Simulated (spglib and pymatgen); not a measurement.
# Ta3(CuS3)2: one structure

An unreduced description of a crystal follows.

```yaml
crystal:
  lattice:
    - [1.68086, -8.71925, 13.00739]
    - [0.00000, -17.43850, 0.00000]
    - [1.68086, -8.71925, 0.00000]
  atoms:
    - { symbol: Cu, position: [0.50497, 0.56382, 0.83189] }
    - { symbol: Cu, position: [0.00497, 0.45562, 0.33189] }
    - { symbol: Cu, position: [0.07817, 0.23012, 0.25869] }
    - { symbol: Cu, position: [0.57817, 0.78932, 0.75869] }
    - { symbol: S, position: [0.67147, 0.90102, 0.66539] }
    - { symbol: S, position: [0.67337, 0.56452, 0.66349] }
    - { symbol: S, position: [0.90927, 0.23142, 0.42759] }
    - { symbol: S, position: [0.41337, 0.12402, 0.92349] }
    - { symbol: S, position: [0.17147, 0.11842, 0.16539] }
    - { symbol: S, position: [0.91137, 0.56692, 0.42549] }
    - { symbol: S, position: [0.17337, 0.45492, 0.16349] }
    - { symbol: S, position: [0.91337, 0.89542, 0.42349] }
    - { symbol: S, position: [0.17137, 0.79032, 0.16549] }
    - { symbol: S, position: [0.40927, 0.78802, 0.92759] }
    - { symbol: S, position: [0.67137, 0.22912, 0.66549] }
    - { symbol: S, position: [0.41137, 0.45252, 0.92549] }
    - { symbol: Ta, position: [0.79137, 0.45332, 0.54549] }
    - { symbol: Ta, position: [0.29177, 0.23142, 0.04509] }
    - { symbol: Ta, position: [0.29187, 0.90022, 0.04499] }
    - { symbol: Ta, position: [0.79187, 0.11922, 0.54499] }
    - { symbol: Ta, position: [0.79177, 0.78802, 0.54509] }
    - { symbol: Ta, position: [0.29137, 0.56612, 0.04549] }
```

Problem. Find the space group, the conventional cell and the occupied Wyckoff positions.

Solution. Orthorhombic, point group mm2, Pearson symbol oS44; the primitive cell holds 22 atoms. Sites, in one of the equivalent choices of origin:

Space group Cmc2₁ (No. 36); a = 3.362 Å, b = 17.439 Å, c = 13.007 Å, α = β = γ = 90.00°

```csv
atom,site,symmetry,x,y,z
Ta,4a,m..,0.0000,0.2783,0.2499
Ta,4a,m..,0.0000,0.6095,0.2498
Ta,4a,m..,0.0000,0.0564,0.7503
Cu,4a,m..,0.0000,0.2796,0.4635
Cu,4a,m..,0.0000,0.0541,0.5367
S,4a,m..,0.0000,0.7194,0.3703
S,4a,m..,0.0000,0.3913,0.3702
S,4a,m..,0.0000,0.0548,0.3683
S,4a,m..,0.0000,0.7217,0.1324
S,4a,m..,0.0000,0.0572,0.1303
S,4a,m..,0.0000,0.3857,0.1283
```

Structure: Materials Project mp-1218053, relaxed with DFT. Analysis: spglib and pymatgen, 0.01 Å.
